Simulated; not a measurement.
# Ni(110) / 1 layer Cu(110) / Ni(110): resistance against film thickness, part 2 of 3

Aim: what a thin film of another metal adds to the resistance, first Ni(110) / 1 layer Cu(110) / Ni(110).

unnamed code; plane-wave DFT, PBEsol, PAW files, collinear spin; ballistic transport by layer matching (Landauer), zero bias; PAW set soft_1.

So far: Set-up; With 1 layer.

## (2) With 1 layer (continued)

Electrostatic potential energy in the ca plane at fractional y = 0.500, with atoms of Ni and Cu within 0.2 Å of it. With pseudopotentials it is smooth inside the atoms' cores, unlike the true potential.

Values in eV, 5 rows by 16 columns, each cell a mean:
```
 17   7  19  10  14  17   8  19   9  14  17   7  19  10  14  17
  8   4  12   3   5   7   3  13 -14  -4   8   3  12   3   4   7
  6  15   9   9   6   6  14  10 -18  -8   7  14   9   9   6   6
 11  -1  16   1   6  10  -1  16  -6   3  11  -1  15   1   6  11
 19  14  20  15  18  19  14  20  16  18  19  14  20  15  17  19
```
Columns run along c (16.0 Å, from fractional 0.04 to 0.84 of the cell; values clipped at the 3rd and 97th percentile), rows up along a (2.5 Å). Atoms in or near the plane, at fractional coordinates: Ni at (0.09, 0.50), Ni at (0.22, 0.50), Ni at (0.34, 0.50), Cu at (0.47, 0.50), Ni at (0.60, 0.50), Ni at (0.72, 0.50).

ELF in the ca plane at fractional y = 0.500, with atoms of Ni and Cu within 0.2 Å of it. It is the smooth field of the valence electrons, not physical close to the nuclei.

Values, 5 rows by 16 columns, each cell a mean:
```
0.21 0.19 0.22 0.19 0.20 0.21 0.19 0.22 0.18 0.19 0.21 0.19 0.22 0.19 0.20 0.21
0.23 0.51 0.20 0.43 0.30 0.24 0.50 0.20 0.23 0.19 0.22 0.51 0.20 0.42 0.30 0.23
0.27 0.77 0.20 0.63 0.40 0.30 0.75 0.19 0.39 0.25 0.26 0.77 0.21 0.61 0.42 0.27
0.21 0.31 0.20 0.28 0.23 0.21 0.31 0.20 0.17 0.18 0.20 0.31 0.20 0.28 0.23 0.21
0.23 0.21 0.24 0.21 0.22 0.23 0.21 0.24 0.20 0.22 0.23 0.21 0.24 0.21 0.22 0.23
```
Columns run along c (16.0 Å, from fractional 0.04 to 0.84 of the cell), rows up along a (2.5 Å). Atoms in or near the plane, at fractional coordinates: Ni at (0.09, 0.50), Ni at (0.22, 0.50), Ni at (0.34, 0.50), Cu at (0.47, 0.50), Ni at (0.60, 0.50), Ni at (0.72, 0.50).

The lead's potential steps by 2.7 meV from period to period, small in itself. The program estimates the junction's conductance to 1.8 % from the k-mesh, 0.2 % from the leads' distance from neutral and 2.3 % from their steps.

By hand: 1/G − 1/G_lead = 1/1.159 − 1/1.833 = 0.317 fΩ m² with G in 10¹⁵ S/m²; the program, which takes the two spins apart, gives 0.0508.

## (3) With 3 layers, film layers 3

The stack now holds 3 film layers; the k-mesh follows the cell, and the energies span -0.27 to 0.27 eV.

System of this step: Ni(110) / 3 layers Cu(110) / Ni(110). The cell holds 18 atoms: 15 Ni and 3 Cu. Its edges and angles: a = 2.492 Å, b = 3.524 Å, c = 22.724 Å, α = 90.0°, β = 90.0°, γ = 90.0°. It derives from Ni and Cu. Regions: lead, 15 atoms (15 Ni); films, 3 atoms (3 Cu). The structure is stacked along c, and the current runs across the ab planes.

The input, input.yaml:

```yaml
crystal:
  lattice:
    - [2.4918442969, 0.0, 0.0]
    - [0.0, 3.524, 0.0]
    - [0.0, 0.0, 22.7235666179]
  atoms:
    - { symbol: Ni, position: [0.0, 0.0, 0.0274147578], spin: 1.0 }
    - { symbol: Ni, position: [0.5, 0.5, 0.0822442733], spin: 1.0 }
    - { symbol: Ni, position: [0.0, 0.0, 0.1370737888], spin: 1.0 }
    - { symbol: Ni, position: [0.5, 0.5, 0.1919033043], spin: 1.0 }
    - { symbol: Ni, position: [0.0, 0.0, 0.2467328198], spin: 1.0 }
    - { symbol: Ni, position: [0.5, 0.5, 0.3015623353], spin: 1.0 }
    - { symbol: Ni, position: [0.0, 0.0, 0.3563918509], spin: 1.0 }
    - { symbol: Cu, position: [0.5, 0.5, 0.4133994865] }
    - { symbol: Cu, position: [0.0, 0.0, 0.4725852422] }
    - { symbol: Cu, position: [0.5, 0.5, 0.531770998] }
    - { symbol: Ni, position: [0.0, 0.0, 0.5887786336], spin: 1.0 }
    - { symbol: Ni, position: [0.5, 0.5, 0.6436081491], spin: 1.0 }
    - { symbol: Ni, position: [0.0, 0.0, 0.6984376647], spin: 1.0 }
    - { symbol: Ni, position: [0.5, 0.5, 0.7532671802], spin: 1.0 }
    - { symbol: Ni, position: [0.0, 0.0, 0.8080966957], spin: 1.0 }
    - { symbol: Ni, position: [0.5, 0.5, 0.8629262112], spin: 1.0 }
    - { symbol: Ni, position: [0.0, 0.0, 0.9177557267], spin: 1.0 }
    - { symbol: Ni, position: [0.5, 0.5, 0.9725852422], spin: 1.0 }
magnetization:
  spin_polarized: true
kpoints:
  mp_grid: { grid: [15, 11, 2] }
hamiltonian:
  xc: pbesol
  pseudopotentials: { kind: paw, paw: { folder: soft_1 }, xc_functional: pbe }
scf:
  occupations: { method: fermi_dirac, width: 0.1 }
output:
  transmission:
    leads: [[0, 1]]
    kmesh: [30, 20]
    e_range: [-0.27, 0.27]
    de: 0.036
  write_potential: true
  write_density: true
  volumetric_format: npy
```

Started as:

```console
$ dft run input.yaml --threads 4 --pin off --max-ram 8192MiB --backend cpu --events-out ev --progress --plain --runs-dir out
```

Numbers of over 12 decimals in the logs are rounded to 6 here.

The program printed:

```text
[...]
Crystal: 18 atoms, lattice volume = 199.542 Å³
Basis set: ecut = 420 eV, 3889 PW (Γ)
Bands: 206, of which v1, the nominal top of the filled ones, is band 164 counted from 1 (163 counted from 0)
Symmetry: 8 space group operations
[...]
k-points: 96 of 330
[...]
Starting moments: Σ|m| = 15 μB on 15 of 18 sites
[...]
points     : 176, standing for a mesh of 30 x 20
[...]
filled         : 15.7 meV under the level at which it is neutral
    channels       : 1.118333e0 up, 3.130000e0 down
[...]
slowest decay  : 0.0131 /Å at (0.4667, 0.3500)
  junction   : crystal 0 to crystal 0, -0.00 to 20.23 Å
    transmission   : 1.014632e0 up, 8.499214e-1 down
[...]
resistance     : 1.8549e-4 Ω µm² beyond half of each lead's own
[key lines of the parts left out:]
SCF converged after 26 iterations
Magnetization: 8.8497 μB (167.9249 up, 159.0751 down)
Free energy (F): -106841.009784 eV
Fermi energy:    17.326858 eV
```

Wall time 17 min (4 threads of Arm Neoverse V1, shared host); peak memory 5.1 GiB; 65 min of CPU time.

This step gave:

```yaml
free_energy: -106841.0098 eV
energy_at_zero_smearing: -106840.5765 eV
fermi_energy: 17.33 eV
magnetization: 8.850 μB
absolute_magnetization: 10.08 μB
estimated_errors_of_the_lead_s_conductance: 0, 1.5, 0.6 % (band edges, k-mesh, distance from neutral)
conductance_of_the_junction: 8.23e14 S/m²
junction_conductance_per_cell: 0.9328 G₀
estimated_errors_of_the_junction_s_conductance: 0.1, 1, 2.1, 2, 0.1 % (energy step, band edges, k-mesh, leads' steps, distance from neutral)
area_resistance_that_the_stack_adds_contact_term_taken_off_spin_by_spin: 0.1855 fΩ m²
```

Per spin. Transmission, zone mean against energy, zero at the Fermi level:

| energy (eV) | T up | T down |
| --- | --- | --- |
| -0.270 | 0.906 | 0.858 |
| -0.234 | 0.935 | 0.851 |
| -0.198 | 0.953 | 0.845 |
| -0.162 | 0.965 | 0.826 |
| -0.126 | 0.982 | 0.831 |
| -0.090 | 0.995 | 0.830 |
| -0.054 | 1.00 | 0.852 |
| -0.018 | 1.01 | 0.851 |
| 0.018 | 1.01 | 0.850 |
| 0.054 | 1.02 | 0.840 |
| 0.090 | 1.03 | 0.828 |
| 0.126 | 1.05 | 0.835 |
| 0.162 | 1.07 | 0.843 |
| 0.198 | 1.08 | 0.833 |
| 0.234 | 1.08 | 0.854 |
| 0.270 | 1.09 | 0.862 |

The conductance of the junction is 8.2e14 S/m², 29 % under the 1.2e15 S/m² of the last finished run.

## (4) With 5 layers, k-mesh 15×11×1, film layers 5

The stack now holds 5 film layers; the k-mesh follows the cell, and the energies span -0.27 to 0.27 eV.

System of this step: Ni(110) / 5 layers Cu(110) / Ni(110). The cell holds 20 atoms: 15 Ni and 5 Cu. Cell: a = 2.492 Å, b = 3.524 Å, c = 25.413 Å, α = 90.0°, β = 90.0°, γ = 90.0°. It derives from Ni and Cu. Regions: lead, 15 atoms (15 Ni); films, 5 atoms (5 Cu). The structure is stacked along c, and the current runs across the ab planes.

input.yaml, the sections that differ from step 3:

```yaml
crystal:
  lattice:
    - [2.4918442969, 0.0, 0.0]
    - [0.0, 3.524, 0.0]
    - [0.0, 0.0, 25.4133895452]
  atoms:
    - { symbol: Ni, position: [0.0, 0.0, 0.0245131045], spin: 1.0 }
    - { symbol: Ni, position: [0.5, 0.5, 0.0735393136], spin: 1.0 }
    - { symbol: Ni, position: [0.0, 0.0, 0.1225655226], spin: 1.0 }
    - { symbol: Ni, position: [0.5, 0.5, 0.1715917317], spin: 1.0 }
    - { symbol: Ni, position: [0.0, 0.0, 0.2206179407], spin: 1.0 }
    - { symbol: Ni, position: [0.5, 0.5, 0.2696441498], spin: 1.0 }
    - { symbol: Ni, position: [0.0, 0.0, 0.3186703588], spin: 1.0 }
    - { symbol: Cu, position: [0.5, 0.5, 0.3696441498] }
    - { symbol: Cu, position: [0.0, 0.0, 0.4225655226] }
    - { symbol: Cu, position: [0.5, 0.5, 0.4754868955] }
    - { symbol: Cu, position: [0.0, 0.0, 0.5284082683] }
    - { symbol: Cu, position: [0.5, 0.5, 0.5813296412] }
    - { symbol: Ni, position: [0.0, 0.0, 0.6323034321], spin: 1.0 }
    - { symbol: Ni, position: [0.5, 0.5, 0.6813296412], spin: 1.0 }
    - { symbol: Ni, position: [0.0, 0.0, 0.7303558502], spin: 1.0 }
    - { symbol: Ni, position: [0.5, 0.5, 0.7793820593], spin: 1.0 }
    - { symbol: Ni, position: [0.0, 0.0, 0.8284082683], spin: 1.0 }
    - { symbol: Ni, position: [0.5, 0.5, 0.8774344774], spin: 1.0 }
    - { symbol: Ni, position: [0.0, 0.0, 0.9264606864], spin: 1.0 }
    - { symbol: Ni, position: [0.5, 0.5, 0.9754868955], spin: 1.0 }
kpoints:
  mp_grid: { grid: [15, 11, 1] }
# magnetization, hamiltonian, scf, output: as in step 3
```

The program printed:

```text
[...]
Crystal: 20 atoms, lattice volume = 223.162 Å³
Basis set: ecut = 420 eV, 4343 PW (Γ)
Bands: 228, of which v1, the nominal top of the filled ones, is band 183 counted from 1 (182 counted from 0)
Symmetry: 8 space group operations
[...]
k-points: 48 of 165
[...]
Starting moments: Σ|m| = 15 μB on 15 of 20 sites
[...]
points     : 176, standing for a mesh of 30 x 20
[...]
filled         : 15.5 meV under the level at which it is neutral
    channels       : 1.118333e0 up, 3.130000e0 down
[...]
slowest decay  : 0.0064 /Å at (0.4667, 0.3500)
  junction   : crystal 0 to crystal 0, 0.00 to 22.92 Å
    transmission   : 9.890474e-1 up, 8.556941e-1 down
[...]
resistance     : 2.3782e-4 Ω µm² beyond half of each lead's own
[key lines of the parts left out:]
SCF converged after 28 iterations
Magnetization: 8.8978 μB (186.9489 up, 178.0511 down)
Free energy (F): -120018.535839 eV
Fermi energy:    17.204540 eV
```

Run time: 16 min. Hardware: 4 threads; peak memory 3.8 GiB.

This step gave:

- free energy: -120018.5358 eV
- energy at zero smearing: -120018.0936 eV
- Fermi energy: 17.20 eV
- magnetization: 8.898 μB
- absolute magnetization: 10.14 μB
- step of the lead's potential: 2.8 meV
- lead conductance per cell: 2.079 G₀
- conductance of the junction: 8.03e14 S/m²
- junction conductance per cell: 0.9098 G₀
- estimated errors of the junction's conductance: 0.2, 0.9, 3.1, 1.4, 0.2 % (energy step, band edges, k-mesh, leads' steps, distance from neutral)
- area resistance that the stack adds (contact term taken off, spin by spin): 0.2378 fΩ m²

Per spin. Transmission, zone mean against energy, zero at the Fermi level:

| energy (eV) | T up | T down |
| --- | --- | --- |
| -0.270 | 0.881 | 0.756 |
| -0.234 | 0.903 | 0.761 |
| -0.198 | 0.916 | 0.759 |
| -0.162 | 0.931 | 0.773 |
| -0.126 | 0.952 | 0.778 |
| -0.090 | 0.964 | 0.793 |
| -0.054 | 0.974 | 0.814 |
| -0.018 | 0.985 | 0.836 |
| 0.018 | 0.989 | 0.856 |
| 0.054 | 0.988 | 0.832 |
| 0.090 | 0.997 | 0.802 |
| 0.126 | 1.01 | 0.769 |
| 0.162 | 1.02 | 0.769 |
| 0.198 | 1.04 | 0.776 |
| 0.234 | 1.05 | 0.791 |
| 0.270 | 1.06 | 0.799 |

The conductance of the junction is 8.0e14 S/m², 2.5 % under the 8.2e14 S/m² of the last finished run, within the error estimates, leads' steps apart, of 2.1 and 3.1 %.

## (5) The ladder

Times are for 4 threads of Arm Neoverse V1, shared host. The runs compared:

| no. | film layers | area resistance that the stack adds (contact term taken off, spin by spin) (fΩ m²) | conductance of the junction (S/m²) | time | memory (GiB) |
| --- | --- | --- | --- | --- | --- |
| 1 | 1 | 0.05076 | 1.16e15 | 27 min | 4.2 |
| 2 | 3 | 0.1855 | 8.23e14 | 17 min | 5.1 |
| 3 | 5 | 0.2378 | 8.03e14 | 16 min | 3.8 |

## (6) With 7 layers, k-mesh 15×11×1, film layers 7

The stack now holds 7 film layers; the k-mesh follows the cell, and the energies span -0.27 to 0.27 eV.

System of this step: Ni(110) / 7 layers Cu(110) / Ni(110). The cell holds 22 atoms: 15 Ni and 7 Cu. Cell: a = 2.492 Å, b = 3.524 Å, c = 28.103 Å, α = 90.0°, β = 90.0°, γ = 90.0°. It derives from Ni and Cu. Regions: lead, 15 atoms (15 Ni); films, 7 atoms (7 Cu). The structure is stacked along c, and the current runs across the ab planes.

input.yaml, the sections that differ from step 4:

```yaml
crystal:
  lattice:
    - [2.4918442969, 0.0, 0.0]
    - [0.0, 3.524, 0.0]
    - [0.0, 0.0, 28.1032124726]
  atoms:
    - { symbol: Ni, position: [0.0, 0.0, 0.0221668991], spin: 1.0 }
    - { symbol: Ni, position: [0.5, 0.5, 0.0665006972], spin: 1.0 }
    - { symbol: Ni, position: [0.0, 0.0, 0.1108344953], spin: 1.0 }
    - { symbol: Ni, position: [0.5, 0.5, 0.1551682934], spin: 1.0 }
    - { symbol: Ni, position: [0.0, 0.0, 0.1995020916], spin: 1.0 }
    - { symbol: Ni, position: [0.5, 0.5, 0.2438358897], spin: 1.0 }
    - { symbol: Ni, position: [0.0, 0.0, 0.2881696878], spin: 1.0 }
    - { symbol: Cu, position: [0.5, 0.5, 0.3342646603] }
    - { symbol: Cu, position: [0.0, 0.0, 0.3821208072] }
    - { symbol: Cu, position: [0.5, 0.5, 0.4299769541] }
    - { symbol: Cu, position: [0.0, 0.0, 0.4778331009] }
    - { symbol: Cu, position: [0.5, 0.5, 0.5256892478] }
    - { symbol: Cu, position: [0.0, 0.0, 0.5735453947] }
    - { symbol: Cu, position: [0.5, 0.5, 0.6214015416] }
    - { symbol: Ni, position: [0.0, 0.0, 0.6674965141], spin: 1.0 }
    - { symbol: Ni, position: [0.5, 0.5, 0.7118303122], spin: 1.0 }
    - { symbol: Ni, position: [0.0, 0.0, 0.7561641103], spin: 1.0 }
    - { symbol: Ni, position: [0.5, 0.5, 0.8004979084], spin: 1.0 }
    - { symbol: Ni, position: [0.0, 0.0, 0.8448317066], spin: 1.0 }
    - { symbol: Ni, position: [0.5, 0.5, 0.8891655047], spin: 1.0 }
    - { symbol: Ni, position: [0.0, 0.0, 0.9334993028], spin: 1.0 }
    - { symbol: Ni, position: [0.5, 0.5, 0.9778331009], spin: 1.0 }
# magnetization, kpoints, hamiltonian, scf, output: as in step 4
```

The program printed:

```text
Engine: dft, aarch64-unknown-linux-gnu
Pseudopotentials: kind: paw
Pseudopotential: Ni, paw, valence charge 18, recommended cutoff 420 eV (normal), soft_1/Ni.paw
Pseudopotential: Cu, paw, valence charge 19, recommended cutoff 420 eV (normal), soft_1/Cu.paw
Functional definition: PBEsol
  exchange = pbesol_x
  correlation = pbesol_c
Crystal: 22 atoms, lattice volume = 246.782 Å³
Basis set: ecut = 420 eV, 4815 PW (Γ)
Bands: 251, of which v1, the nominal top of the filled ones, is band 202 counted from 1 (201 counted from 0)
Symmetry: 8 space group operations
Space group: Pmmm (ITA 47), of the structure as read, at distance tolerance 6.3e-5 Å
Magnetic group: BNS 47.249 (UNI 347), of the structure as read, at distance tolerance 6.3e-5 Å
k-points: 48 of 165
Non-local potential: Ni, projectors of the file, l = 0: 3, l = 1: 2, l = 2: 3, l = 3: 1
Non-local potential: Cu, projectors of the file, l = 0: 3, l = 1: 2, l = 2: 3, l = 3: 1
PAW form: soft (Blöchl's): semilocal exchange-correlation on the pseudo side does not see the compensation charge
PAW frozen core: Ni, regenerated for the run's functional, and the local potential with it (the file was generated under x = pbe(κ = 0.804, μ = 0.219515), c = pbe(β = 0.066725))
PAW frozen core: Cu, regenerated for the run's functional, and the local potential with it (the file was generated under x = pbe(κ = 0.804, μ = 0.219515), c = pbe(β = 0.066725))
PAW one-centre angular grid: Ni, 590 points (default); XC on 64 Gauss nodes
PAW one-centre angular grid: Cu, 590 points (default); XC on 64 Gauss nodes
Initial density: superposition of atomic densities (chi_scale 0.1, normalization cell)
Starting moments: Σ|m| = 15 μB on 15 of 22 sites
Initial wavefunctions: pseudopotential atomic-orbital guess
Functional: x = pbesol(κ = 0.804, μ = 0.123457), c = pbesol(β = 0.046)
SCF iter   1: F=—  HF=-133192.009142 eV  |F-HF|=—  |Δ(HF+E_count)|=         —  Δρ=2.65e-1 (↑2.41e-1 ↓2.65e-1)  dr2=3.80e3  dr2_m=1.97e1  M=2.715 μB ∫|m|=3.065 μB  β_m=0.30  ethr=3.10e-3  ⟨swp⟩=4.6  Hψ=75821  notcnv=0  defer=566
Mixer restart at iter 1: flushing history
preconditioner: auto → Kerker (q_TF=auto, 2.961 Å⁻¹)  [metal: Δε(μ)=0.001 eV  Ē_g=8.605 eV  σ=0.100 eV  W_gap=0.00  n_scr=94 (ndim 8)  ℏωp=35.6 eV  f_vac=0.000  D(μ)=41.34/eV (n_scr^D=686)]
spin=Collinear: Kerker preconditioning applied to the charge; magnetization (m = ρ↑ − ρ↓) channel mixes plain (no charge-response kernel on spin).
SCF iter   2: F=—  HF=-133212.039794 eV  |F-HF|=—  |Δ(HF+E_count)|=    2.00e1  Δρ=1.09e-1 (↑9.52e-2 ↓1.09e-1)  dr2=4.92e1  dr2_m=6.62e-1  M=11.234 μB ∫|m|=12.011 μB  β_m=0.26  ethr=3.10e-3  ⟨swp⟩=4.0  Hψ=62777  notcnv=0  defer=2603
[...]
SCF iter  37: F=-133196.055754 eV  HF=-133196.055754 eV  |F-HF|=2.88e-8  |Δ(HF+E_count)|=   3.41e-9  Δρ=2.00e-6 (↑1.27e-6 ↓2.00e-6)  dr2=2.86e-8  dr2_m=8.97e-10  M=8.823 μB ∫|m|=10.053 μB  ethr=2.14e-11  ⟨swp⟩=7.9  Hψ=101181  notcnv=0
SCF 1 converged in 37 iterations: F = -133196.055754 eV  dr2 = 2.86e-8
[...]
transmission: 1373 of 13728 steps passed
transmission: 2746 of 13728 steps passed
[...]
transmission: 8237 of 13728 steps passed
WARN: the run was ended behind the SCF: a stop after 8346 completed steps of the transmission. The result of record stands; what else was asked for is given out only as far as it was finished by then, or is formed of that. The run will not end as completed
SCF converged after 37 iterations
Magnetization: 8.8233 μB (205.9116 up, 197.0884 down)
Absolute magnetization: 10.0704 μB (∫|ρ↑−ρ↓|, with the PAW one-centre terms)
Spin contamination: 0.1765 ħ² per cell (⟨S²⟩ above its minimum at these occupations)
Per-site moments (μB) at R_I (Å): [(0.667049, 1.027886), (0.663646, 1.027886), (0.666388, 1.027886), (0.664182, 1.027886), (0.651413, 1.027886), (0.600997, 1.027886), (0.422035, 1.027886), (0.00687501, 1.027886), (-0.00363402, 1.027886), (-0.00266641, 1.027886), (-0.00136279, 1.027886), (-0.00266641, 1.027886), (-0.00363402, 1.027886), (0.00687501, 1.027886), (0.422035, 1.027886), (0.600997, 1.027886), (0.651413, 1.027886), (0.664182, 1.027886), (0.666388, 1.027886), (0.663646, 1.027886), (0.667049, 1.027886), (0.660568, 1.027886)]
Free energy (F): -133196.055754 eV
Harris-Foulkes:  -133196.055754 eV  (|F-HF|=2.88e-8)
Internal energy: -133195.158495 eV  (E = F + TS)
E sigma→0 (E₀):  -133195.607124 eV
Entropy (-TS):   -0.897259 eV (-40.785 meV/atom)
Fermi energy:    17.105738 eV
--- Per-component energies (eV) ---
  E_band       = -6967.845909
  E_kinetic    = 6923.396918
  E_local      = -72919.381259  (includes V_loc(G=0)·N_el)
  E_nonlocal   = 4507.972805
  E_hartree    = 35713.207658
  E_xc         = -2160.797364
  E_vxc        = -2800.373948  (∫ρ·V_xc dr)
  E_paw        = -36767.512829  (= ΣΔE_a)
  E_vpaw       = -14105.902993  (= ΣTr[D̂ρ^β])
  E_aug_tail   = 0.020474  (compensation charges beyond the density's cutoff)
  E_ewald      = -68496.467656
  E_core_change = 4.402757  (= ΣΔE_core)
  E_smearing   = -0.897259  (= −TS)
  E_closure    = -0.000000  (closes the sum)
  Σ components = -133196.055754   (vs F -133196.055754, Δ=0.00e0)
--- Band table (eV; the first three rows and the last of 96) ---
  k-point 0 ↑: bands = [... 198 lower, 16.3800, 16.3812, 16.5047, 16.5059, 16.5550, 16.5661, 16.6031, 16.6737, ... 45 higher]
  k-point 1 ↑: bands = [... 198 lower, 16.3548, 16.4147, 16.4883, 16.5048, 16.5244, 16.5646, 16.6153, 16.6489, ... 45 higher]
  k-point 2 ↑: bands = [... 198 lower, 16.3268, 16.3796, 16.4158, 16.5138, 16.5212, 16.5788, 16.6016, 16.6175, ... 45 higher]
  k-point 47 ↓: bands = [... 198 lower, 17.4304, 17.4362, 17.6388, 17.7075, 17.9806, 18.0069, 18.8111, 18.8671, ... 45 higher]
Error: SIGTERM received: cancelled by the caller after 8346 completed steps of the transmission, in an analysis behind the self-consistent cycle: that cycle's result was reported, and what else the deck asks for behind it is given out only as far as it was finished by then, or is formed of that: a resume of the run directory makes the rest
```

Elapsed: 14 min, on 4 threads; peak memory 4.5 GiB.

The run was cut off at the time limit after its SCF cycle had converged; no result of it is taken.

The program's message: “Error: SIGTERM received: cancelled by the caller after 8346 completed steps of the transmission, in an analysis behind the self-consistent cycle: that cycle's result was reported, and what else the de …”

(Continued in part 3 of 3.)

[Logs are printed without paths, hosts, clocks, repeated set-up lines and the standing remarks that a program may print on its own settings, such as how far it seeks lower states.]

[Hosts, paths, dates, database ids (printed as entryN), source tags and the programs' standing remarks are cut or masked in the printed files.]
